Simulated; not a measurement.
# What LiSnBr3 (model cell, started as cubic perovskite with Sn in the octahedra) distorts into, part 2 of 3

Which phase does LiSnBr3 (model cell, started as cubic perovskite with Sn in the octahedra) fall into along its unstable mode, and how much energy does it gain?

DFT PBEsol, scalar-relativistic, plane waves, PAW; PAW set soft_1.

So far, highest frequency on the path or at a solved wavevector (cm⁻¹): step 2 (phonons on a q mesh) 168. Also lowest frequency on the path (cm⁻¹): step 2 -163.

The structure was built from a prototype and need not be the compound's stable phase.

## (4) The mode frozen in, largest atomic shift 0.6 Å

The atoms are moved along the unstable eigenvector, the largest shift by 0.6 Å, with the cell fixed.

File input.yaml:

```yaml
crystal:
  lattice:
    - [5.7117303292, 5.7117303292, 0.0]
    - [5.7117303292, 0.0, 5.7117303292]
    - [5.7117303292, 0.0, -5.7117303292]
  atoms:
    - { symbol: Li, position: [-0.0604003276, 0.0909718342, 0.0298288209] }
    - { symbol: Li, position: [0.0604003276, 0.4090281658, 0.4701711791] }
    - { symbol: Sn, position: [0.5, 0.25, 0.75] }
    - { symbol: Sn, position: [0.5, 0.75, 0.25] }
    - { symbol: Br, position: [0.4964093402, 0.0035906598, 0.0035906598] }
    - { symbol: Br, position: [0.5035906598, 0.4964093402, 0.4964093402] }
    - { symbol: Br, position: [0.0, 0.4963872647, -2.20755e-05] }
    - { symbol: Br, position: [0.0, 0.0036127353, 0.5000220755] }
    - { symbol: Br, position: [0.4963651892, 0.0036127353, 0.5000220755] }
    - { symbol: Br, position: [0.5036348108, 0.4963872647, -2.20755e-05] }
kpoints:
  mp_grid: { grid: [6, 6, 6] }
hamiltonian:
  xc: pbesol
  pseudopotentials: { kind: paw, paw: { folder: soft_1 }, xc_functional: pbe }
scf:
  occupations: { method: gaussian, width: 0.01 }
output:
  forces: true
  stress: true
  eigenvalues: true
```

On the command line:

```
> dft run input.yaml --threads 4 --pin off --max-ram 16384MiB --backend cpu --events-out ev --progress --plain --runs-dir out
```

Numbers of over 12 decimals in the logs are rounded to 6 here.

Output:

```text
[...]
Crystal: 10 atoms, lattice volume = 372.677 Å³
Basis set: ecut = 420 eV, 7391 PW (Γ), exchange–correlation on 108×108×108 points (8 copies of the dense FFT grid, shifted against one another)
Bands: 48, of which v1, the nominal top of the filled ones, is band 38 counted from 1 (37 counted from 0)
Symmetry: 4 space group operations
[...]
k-points: 68 of 216
[...]
k-point 0: bands = [... 34 lower, 0.7720, 0.7728, 0.8069, 3.7516, 3.8464, 3.8810, 3.8814, 4.0974, ... 3 higher]
  k-point 1: bands = [... 34 lower, 0.6934, 0.7164, 0.7417, 2.8202, 4.2128, 4.2418, 4.2646, 4.7814, ... 3 higher]
  k-point 2: bands = [... 34 lower, 0.5646, 0.5903, 0.6288, 1.8429, 4.6920, 5.0770, 5.1017, 5.2568, ... 3 higher]
  k-point 67: bands = [... 34 lower, 0.3663, 0.6557, 1.5974, 2.0574, 4.5603, 4.8076, 5.4939, 5.5303, ... 3 higher]
[key lines of the parts left out:]
SCF converged after 9 iterations
Free energy (F): -28732.453052 eV
Fermi energy:    3.798965 eV
P = ⅓ Tr σ = -0.0599 GPa (-0.599 kbar)
```

Elapsed: 19 s, on 4 threads of Arm Neoverse V2, shared host; peak memory 1.3 GiB; 73 s of CPU time.

This step gave:

| Property | Result |
| --- | --- |
| pressure | -0.05991 GPa |
| gap on the k-mesh | 0.09483 eV |
| energy from the undistorted cell | -25.18 meV/atom |

The energy, extrapolated to zero smearing, is -25.18 meV/atom against the undistorted cell.

The run ends at a pressure of -0.06 GPa, with forces up to 0.38 eV/Å.

## (5) Energy along the mode, all amplitudes (two of the runs are shown above)

An imaginary frequency means negative curvature, so the energy should fall and then rise again as anharmonic terms take over.

Numbers from this step:

* depth at the lowest point sampled: 25.18 meV/atom
* largest atomic shift at that point: 0.6 Å

Table of energy from the parent by largest atomic shift:

| largest atomic shift (Å) | energy from the parent (meV/atom) |
| --- | --- |
| 0.000 | 0 |
| 0.040 | -0.113 |
| 0.080 | -0.452 |
| 0.140 | -1.39 |
| 0.220 | -3.42 |
| 0.320 | -7.22 |
| 0.450 | -14.2 |
| 0.600 | -25.2 |

Displacement at unit largest shift by atom:

| atom | x (Å) | y (Å) | z (Å) | size |
| --- | --- | --- | --- | --- |
| Li1 | 0.575 | -0.575 | 0.582 | 1.000 |
| Li2 | -0.575 | 0.575 | -0.582 | 1.000 |
| Sn3 | 0.000 | 0.000 | 0.000 | 0.000 |
| Sn4 | 0.000 | 0.000 | 0.000 | 0.000 |
| Br5 | 0.034 | -0.034 | 0.000 | 0.048 |
| Br6 | -0.034 | 0.034 | 0.000 | 0.048 |
| Br7 | -0.035 | 0.000 | -0.034 | 0.049 |
| Br8 | 0.035 | 0.000 | 0.034 | 0.049 |
| Br9 | 0.000 | -0.035 | 0.034 | 0.049 |
| Br10 | 0.000 | 0.035 | -0.034 | 0.049 |

The lowest of the steps tried is the last one, at 0.6 Å, 25.2 meV/atom below the parent; the bottom of the well need not coincide with a step.

## (6) Relaxation from the frozen mode

Starting from the lowest point found, all atoms and the cell are let go, so that strain and other modes of the same symmetry can join in.

Edit input.yaml of step 4 so:

```diff
@@ -27 +27,6 @@
   eigenvalues: true
+relax:
+  adjacent_minimum: "off"
+  f_tol: 0.002
+  max_steps: 120
+  cell: { stress_tol: 0.03 }
```

Output:

```text
[...]
Crystal: 10 atoms, lattice volume = 372.677 Å³
Basis set: ecut = 420 eV, 7391 PW (Γ), exchange–correlation on 108×108×108 points (8 copies of the dense FFT grid, shifted against one another)
Bands: 48, of which v1, the nominal top of the filled ones, is band 38 counted from 1 (37 counted from 0)
Symmetry: 4 space group operations
[...]
k-points: 68 of 216
[...]
SCF iter   1: F=—  HF=-28733.535618 eV  |F-HF|=—  |Δ(HF+E_count)|=         —  Δρ=2.26e-2  dr2=3.09e0  ethr=3.10e-3  ⟨swp⟩=7.2  Hψ=14553  notcnv=0  defer=7
[...]
SCF iter   9: F=-28732.453052 eV  HF=-28732.453052 eV  |F-HF|=6.07e-8  |Δ(HF+E_count)|=   9.70e-7  Δρ=2.50e-6  dr2=6.59e-8  ethr=1.32e-10  ⟨swp⟩=14.5  Hψ=19596  notcnv=0
SCF 1 converged in 9 iterations: F = -28732.453052 eV  dr2 = 6.59e-8
[...]
relax step   1: F+E_penalty+E_count = -28732.45305226 eV  Δ(F+E_penalty+E_count) = +0.000e0 eV  max|allowed force component| = 2.228e-1 eV/Å  Δτ_max = 0.0000 Å  P = -0.060 GPa  Ω = 372.677 Å³  (9 SCF iters, dr2 threshold 1.00e-7 eV, accepted)
Crystal: 10 atoms, lattice volume = 375.210 Å³
[...]
SCF iter   6: F=-28732.752159 eV  HF=-28732.752159 eV  |F-HF|=1.15e-7  |Δ(HF+E_count)|=   1.40e-6  Δρ=5.64e-6  dr2=2.72e-7  ethr=1.32e-9  ⟨swp⟩=9.0  Hψ=15742  notcnv=0
SCF 2 converged in 6 iterations: F = -28732.752159 eV  dr2 = 2.72e-7
relax step   2: F+E_penalty+E_count = -28732.75215945 eV  Δ(F+E_penalty+E_count) = -2.991e-1 eV  max|allowed force component| = 3.306e-1 eV/Å  Δτ_max = 0.1949 Å  P = -0.148 GPa  Ω = 375.210 Å³  energy of the carried Pulay correction = -9.778e-5 eV  (6 SCF iters, dr2 threshold 1.00e-6 eV, accepted)
Crystal: 10 atoms, lattice volume = 375.161 Å³
[...]
SCF iter   6: F=-28733.085272 eV  HF=-28733.085272 eV  |F-HF|=2.10e-7  |Δ(HF+E_count)|=   1.71e-6  Δρ=5.31e-6  dr2=2.62e-7  ethr=1.32e-9  ⟨swp⟩=9.0  Hψ=16231  notcnv=0
SCF 3 converged in 6 iterations: F = -28733.085272 eV  dr2 = 2.62e-7
relax step   3: F+E_penalty+E_count = -28733.08527219 eV  Δ(F+E_penalty+E_count) = -3.331e-1 eV  max|allowed force component| = 3.936e-1 eV/Å  Δτ_max = 0.1966 Å  P = -0.027 GPa  Ω = 375.161 Å³  energy of the carried Pulay correction = -9.588e-5 eV  (6 SCF iters, dr2 threshold 1.00e-6 eV, accepted)
[... from here on, the SCF cycles and remarks between the steps are left out ...]
relax step   4: F+E_penalty+E_count = -28733.41433733 eV  Δ(F+E_penalty+E_count) = -3.291e-1 eV  max|allowed force component| = 3.931e-1 eV/Å  Δτ_max = 0.1955 Å  P = +0.180 GPa  Ω = 375.003 Å³  energy of the carried Pulay correction = -8.981e-5 eV  (6 SCF iters, dr2 threshold 1.00e-6 eV, accepted)
relax step   5: F+E_penalty+E_count = -28733.69445641 eV  Δ(F+E_penalty+E_count) = -2.801e-1 eV  max|allowed force component| = 3.228e-1 eV/Å  Δτ_max = 0.1951 Å  P = +0.295 GPa  Ω = 377.652 Å³  energy of the carried Pulay correction = -1.914e-4 eV  (6 SCF iters, dr2 threshold 1.00e-6 eV, accepted)
relax step   6: F+E_penalty+E_count = -28733.89275606 eV  Δ(F+E_penalty+E_count) = -1.983e-1 eV  max|allowed force component| = 1.954e-1 eV/Å  Δτ_max = 0.1950 Å  P = +0.316 GPa  Ω = 382.895 Å³  energy of the carried Pulay correction = -3.905e-4 eV  (6 SCF iters, dr2 threshold 1.00e-6 eV, accepted)
relax step   7: F+E_penalty+E_count = -28734.03584873 eV  Δ(F+E_penalty+E_count) = -1.431e-1 eV  max|allowed force component| = 1.131e-1 eV/Å  Δτ_max = 0.2000 Å  P = +0.262 GPa  Ω = 385.933 Å³  energy of the carried Pulay correction = -5.046e-4 eV  (6 SCF iters, dr2 threshold 1.00e-6 eV, accepted)
relax step   8: F+E_penalty+E_count = -28734.10091296 eV  Δ(F+E_penalty+E_count) = -6.506e-2 eV  max|allowed force component| = 1.792e-2 eV/Å  Δτ_max = 0.2000 Å  P = -0.023 GPa  Ω = 394.125 Å³  energy of the carried Pulay correction = -8.077e-4 eV  (6 SCF iters, dr2 threshold 7.99e-7 eV, accepted)
relax step   9: F+E_penalty+E_count = -28734.10318537 eV  Δ(F+E_penalty+E_count) = -2.272e-3 eV  max|allowed force component| = 4.237e-3 eV/Å  Δτ_max = 0.0306 Å  P = -0.014 GPa  Ω = 394.129 Å³  energy of the carried Pulay correction = -8.078e-4 eV  (6 SCF iters, dr2 threshold 2.01e-8 eV, accepted)
relax step  10: F+E_penalty+E_count = -28734.10327225 eV  Δ(F+E_penalty+E_count) = -8.688e-5 eV  max|allowed force component| = 1.705e-3 eV/Å  Δτ_max = 0.0071 Å  P = +0.009 GPa  Ω = 393.797 Å³  energy of the carried Pulay correction = -7.957e-4 eV  (6 SCF iters, dr2 threshold 1.12e-9 eV, accepted)
relax step  11: F+E_penalty+E_count = -28734.10324798 eV  Δ(F+E_penalty+E_count) = +2.426e-5 eV  max|allowed force component| = 3.669e-3 eV/Å  Δτ_max = 0.0030 Å  P = -0.006 GPa  Ω = 393.954 Å³  energy of the carried Pulay correction = -8.014e-4 eV  (7 SCF iters, rejected (line search))
relax step  12: F+E_penalty+E_count = -28734.10327461 eV  Δ(F+E_penalty+E_count) = -2.364e-6 eV  max|allowed force component| = 6.321e-5 eV/Å  Δτ_max = 0.0006 Å  P = +0.001 GPa  Ω = 393.910 Å³  energy of the carried Pulay correction = -7.998e-4 eV  (7 SCF iters, accepted)
Basis set: ecut = 420 eV, 7717 PW (Γ), exchange–correlation on 108×120×108 points (8 copies of the dense FFT grid, shifted against one another)
[...]
SCF iter   8: F=-28734.105576 eV  HF=-28734.105576 eV  |F-HF|=1.46e-11  |Δ(HF+E_count)|=  1.09e-11  Δρ=2.45e-8  dr2=4.96e-12  ethr=1.00e-12  ⟨swp⟩=5.0  Hψ=10746  notcnv=0
SCF 13 converged in 8 iterations: F = -28734.105576 eV  dr2 = 4.96e-12
relax step  13: F+E_penalty+E_count = -28734.10557593 eV  Δ(F+E_penalty+E_count) = -2.301e-3 eV  max|allowed force component| = 5.175e-5 eV/Å  Δτ_max = 0.0000 Å  P = +0.011 GPa  Ω = 393.910 Å³  stress off target by 2.72e-2 GPa  SCF on the basis re-selected at this cell (its energy is not comparable with the rows above)  (8 SCF iters)
basis re-selected at this cell: Δ(F+E_penalty+E_count) = -2.301e-3 eV, ΔP = +0.010 GPa vs the last step (what re-selecting the basis moved, of the pressure what is left beyond the Pulay correction that the steps carried, after the strain that the cell walked since its last selection, with what the two solves' SCF thresholds leave and, on support functions, any second-order correction that the steps lacked; it is no measure of the basis error at this ecutwfc). The dense FFT grid was sized anew with the basis: this SCF ran on 54×60×54 points, the steps before it on 54×54×54, so part of this shift can come from that change (see relax.cell in the input reference). [rest of the remark cut]
SCF converged after 8 iterations
Free energy (F): -28734.105576 eV
[...]
Internal energy: -28734.105576 eV  (E = F + TS)
E sigma→0 (E₀):  -28734.105576 eV
Fermi energy:    2.393772 eV
[...]
--- Forces (eV/Å), atoms counted from 1 ---
  atom   1  Li    -0.00005175     0.00005175    -0.00004943
  atom   2  Li     0.00005175    -0.00005175     0.00004943
  atom   3  Sn     0.00000000     0.00000000     0.00000000
  atom   4  Sn     0.00000000     0.00000000     0.00000000
  atom   5  Br     0.00001958    -0.00001958    -0.00003853
  atom   6  Br    -0.00001958     0.00001958     0.00003853
  atom   7  Br    -0.00003942    -0.00001718     0.00001035
  atom   8  Br     0.00003942     0.00001718    -0.00001035
  atom   9  Br    -0.00001718    -0.00003942    -0.00001035
  atom  10  Br     0.00001718     0.00003942     0.00001035
  max |Σ_I F_I| component: 6.78e-21 eV/Å
--- Stress (GPa, compression-positive) ---
        0.010765      -0.008372       0.008112
       -0.008372       0.010765      -0.008112
        0.008112      -0.008112       0.010767
  P = ⅓ Tr σ = 0.0108 GPa (0.108 kbar)
--- Band table (eV; the first three rows and the last of 68) ---
  k-point 0: bands = [... 34 lower, -0.2534, -0.2533, 0.0682, 2.0149, 2.7727, 2.8306, 2.8307, 4.6350, ... 6 higher]
  k-point 1: bands = [... 34 lower, -0.3476, -0.2637, -0.0044, 1.4566, 3.1343, 3.1350, 3.3966, 4.7831, ... 6 higher]
  k-point 2: bands = [... 34 lower, -0.4172, -0.2721, -0.1250, 0.6792, 3.8617, 3.9575, 4.2190, 5.1664, ... 6 higher]
  k-point 67: bands = [... 34 lower, -0.3392, -0.2060, 0.4381, 0.8167, 3.2684, 3.7109, 4.2084, 5.5812, ... 6 higher]
--- Relaxed structure (12 steps of the walk, 11 accepted, 1 SCFs on fresh bases) ---
  F+E_penalty+E_count = -28734.10557593 eV   max|allowed force component| = 5.175e-5 eV/Å   (the final SCF, on the basis selected at the relaxed cell)
  cell:  # Å, volume = 393.9103 Å³
    - [5.600429, 5.600429, 0.0]
    - [6.053402, -0.452973, 6.053406]
    - [5.600190, 0.000239831, -5.600194]
  atoms:
    - { symbol: Li, position: [-0.203620, 0.305457, 0.101783] }
    - { symbol: Li, position: [0.203620, 0.194543, 0.398217] }
    - { symbol: Sn, position: [0.500000, 0.250000, 0.750000] }
    - { symbol: Sn, position: [0.500000, 0.750000, 0.250000] }
    - { symbol: Br, position: [0.478316, 0.021072, 0.022296] }
    - { symbol: Br, position: [0.521684, 0.478928, 0.477704] }
    - { symbol: Br, position: [-0.00122122, 0.478952, 0.000593034] }
    - { symbol: Br, position: [0.00122122, 0.021048, 0.499407] }
    - { symbol: Br, position: [0.478324, 0.021048, 0.499407] }
    - { symbol: Br, position: [0.521676, 0.478952, 0.000593034] }
```

Elapsed: 3.9 min, on 4 threads; peak memory 1.4 GiB; 15 min of CPU time.

The steps of the relaxation:

| step | energy less that of the first step (eV) | largest force component (eV/Å) | pressure (GPa) | volume (Å³) |
| --- | --- | --- | --- | --- |
| 1 | 0.0000 | 0.2228 | -0.06 | 372.68 |
| 2 | -0.2991 | 0.3306 | -0.15 | 375.21 |
| 3 | -0.6322 | 0.3936 | -0.03 | 375.16 |
| 4 | -0.9613 | 0.3931 | 0.18 | 375.00 |
| 5 | -1.2414 | 0.3228 | 0.29 | 377.65 |
| 6 | -1.4397 | 0.1954 | 0.32 | 382.90 |
| 7 | -1.5828 | 0.1131 | 0.26 | 385.93 |
| 8 | -1.6479 | 0.0179 | -0.02 | 394.13 |
| 9 | -1.6501 | 0.0042 | -0.01 | 394.13 |
| 10 | -1.6502 | 0.0017 | 0.01 | 393.80 |
| 11 | -1.6502 | 0.0037 | -0.01 | 393.95 |
| 12 | -1.6502 | 0.0001 | 0.00 | 393.91 |
| 13* | -1.6525 | 0.0001 | 0.01 | 393.91 |

Relaxation steps marked * repeat the geometry before them on a plane-wave basis chosen anew for their cell, so energy and pressure can jump there. Relaxation step 11 was tried and not accepted.

Forces are held to the 4 operations that the run works with; a distortion that breaks them can't arise in this run.

| cell as run | before | after | change |
| --- | --- | --- | --- |
| a (Å) | 8.078 | 7.920 | -1.9 % |
| b (Å) | 8.078 | 8.573 | +6.1 % |
| c (Å) | 8.078 | 7.920 | -2.0 % |
| γ (°) | 60.00 | 62.49 | +4.1 % |
| volume (Å³/atom) | 37.27 | 39.39 | +5.7 % |

The atoms that moved most (Å, as changes of fractional coordinates times the final cell):

| atom | dx | dy | dz | length |
| --- | --- | --- | --- | --- |
| Li2 | -0.899 | 0.899 | -0.895 | 1.555 |
| Li1 | 0.899 | -0.899 | 0.895 | 1.555 |
| Br5 | 0.109 | -0.109 | 0.001 | 0.154 |
| Br6 | -0.109 | 0.109 | -0.001 | 0.154 |
| Br10 | -0.001 | 0.109 | -0.109 | 0.154 |
| Br9 | 0.001 | -0.109 | 0.109 | 0.154 |
| Br8 | 0.109 | -0.001 | 0.109 | 0.154 |
| Br7 | -0.109 | 0.001 | -0.109 | 0.154 |

The relaxed structure:

```cif
data_structure
_symmetry_space_group_name_H-M 'P 1'
_symmetry_Int_Tables_number 1
_cell_length_a 7.9202
_cell_length_b 8.5728
_cell_length_c 7.9199
_cell_angle_alpha 90.000
_cell_angle_beta 59.999
_cell_angle_gamma 62.488
_cell_volume 393.91
loop_
_atom_site_label
_atom_site_type_symbol
_atom_site_fract_x
_atom_site_fract_y
_atom_site_fract_z
_atom_site_occupancy
Li1 Li 0.79638 0.30546 0.10178 1
Li2 Li 0.20362 0.19454 0.39822 1
Sn3 Sn 0.50000 0.25000 0.75000 1
Sn4 Sn 0.50000 0.75000 0.25000 1
Br5 Br 0.47832 0.02107 0.02230 1
Br6 Br 0.52168 0.47893 0.47770 1
Br7 Br 0.99878 0.47895 0.00059 1
Br8 Br 0.00122 0.02105 0.49941 1
Br9 Br 0.47832 0.02105 0.49941 1
Br10 Br 0.52168 0.47895 0.00059 1
```

Numbers from this step:

- pressure: 0.01077 GPa
- gap on the k-mesh: 0.7578 eV
- volume per atom: 39.39 Å³

The distorted start has space group C2/m; the relaxation ends in R-3m.

## (7) The new phase in its own primitive cell

The relaxed structure is symmetrised, reduced to its primitive cell and relaxed tightly, as its phonons need.

File input.yaml:

```yaml
crystal:
  lattice:
    - [3.9600175555, 2.2863172017, 7.2513462381]
    - [-3.9600175555, 2.2863172017, 7.2513462381]
    - [0.0, -4.5726344033, 7.2513462381]
  atoms:
    - { symbol: Li, position: [0.8518373565, 0.8518373565, 0.8518373565] }
    - { symbol: Li, position: [0.1481626435, 0.1481626435, 0.1481626435] }
    - { symbol: Sn, position: [0.5, 0.5, 0.5] }
    - { symbol: Sn, position: [0.0, 0.0, 0.0] }
    - { symbol: Br, position: [0.2493879515, 0.2493879515, 0.7723503728] }
    - { symbol: Br, position: [0.7506120485, 0.7506120485, 0.2276496272] }
    - { symbol: Br, position: [0.2276496272, 0.7506120485, 0.7506120485] }
    - { symbol: Br, position: [0.7723503728, 0.2493879515, 0.2493879515] }
    - { symbol: Br, position: [0.2493879515, 0.7723503728, 0.2493879515] }
    - { symbol: Br, position: [0.7506120485, 0.2276496272, 0.7506120485] }
kpoints:
  mp_grid: { grid: [6, 6, 6] }
hamiltonian:
  xc: pbesol
  pseudopotentials: { kind: paw, paw: { folder: soft_1 }, xc_functional: pbe }
scf:
  occupations: { method: fixed }
output:
  forces: true
  stress: true
  eigenvalues: true
relax:
  adjacent_minimum: "off"
  f_tol: 0.001
  max_steps: 60
  cell: { stress_tol: 0.01 }
```

Output:

```text
[...]
Crystal: 10 atoms, lattice volume = 393.916 Å³
Basis set: ecut = 420 eV, 7717 PW (Γ), exchange–correlation on 120×120×120 points (8 copies of the dense FFT grid, shifted against one another)
Bands: 48, of which v1, the nominal top of the filled ones, is band 38 counted from 1 (37 counted from 0)
Symmetry: 12 space group operations
[...]
k-points: 32 of 216
[...]
- { symbol: Sn, position: [0.5, 0.5, 0.5] }
    - { symbol: Sn, position: [0, 0, 0] }
    - { symbol: Br, position: [0.249403, 0.249403, 0.772107] }
    - { symbol: Br, position: [0.750597, 0.750597, 0.227893] }
    - { symbol: Br, position: [0.227893, 0.750597, 0.750597] }
    - { symbol: Br, position: [0.772107, 0.249403, 0.249403] }
    - { symbol: Br, position: [0.249403, 0.772107, 0.249403] }
    - { symbol: Br, position: [0.750597, 0.227893, 0.750597] }
[key lines of the parts left out:]
SCF converged after 5 iterations
Free energy (F): -28734.105625 eV
Fermi energy:    2.007365 eV
P = ⅓ Tr σ = 0.0000 GPa (0.000 kbar)
```

Wall time 43 s (4 threads); peak memory 1.1 GiB.

Relaxation path:

| step | energy less that of the first step (eV) | largest force component (eV/Å) | pressure (GPa) | volume (Å³) |
| --- | --- | --- | --- | --- |
| 1 | 0.0000 | 0.0023 | 0.01 | 393.92 |
| 2 | 0.0000 | 0.0012 | -0.01 | 394.23 |
| 3 | 0.0000 | 0.0019 | 0.00 | 394.17 |
| 4 | 0.0000 | 0.0009 | 0.00 | 394.08 |
| 5* | -0.0001 | 0.0009 | 0.00 | 394.08 |

Relaxation steps marked * repeat the geometry before them on a plane-wave basis chosen anew for their cell, so energy and pressure can jump there.

The run keeps the 12 symmetry operations that it works with, so distortions that break them were not tested.

| conventional cell, symmetrised | before | after | change |
| --- | --- | --- | --- |
| a (Å) | 7.920 | 7.916 | -0.1 % |
| b (Å) | 7.920 | 7.916 | -0.1 % |
| c (Å) | 21.754 | 21.788 | +0.2 % |
| volume (Å³/atom) | 39.39 | 39.41 | +0.0 % |

Numbers from this step:

```
pressure           : 1.12e-5 GPa
gap on the k-mesh  : 0.7621 eV
volume per atom    : 39.41 Å³
direct gap on mesh : 0.7621 eV
```

The largest force component left is 0.90 meV/Å and the pressure is 0.000 GPa, within the tolerances set. The cell now holds 39.41 Å³/atom.

(Continued in part 3 of 3.)

[Logs are printed without paths, hosts, clocks, repeated set-up lines and the standing remarks that a program may print on its own settings, such as how far it seeks lower states.]

[Hosts, paths, dates, database ids (printed as entryN), source tags and the programs' standing remarks are cut or masked in the printed files.]
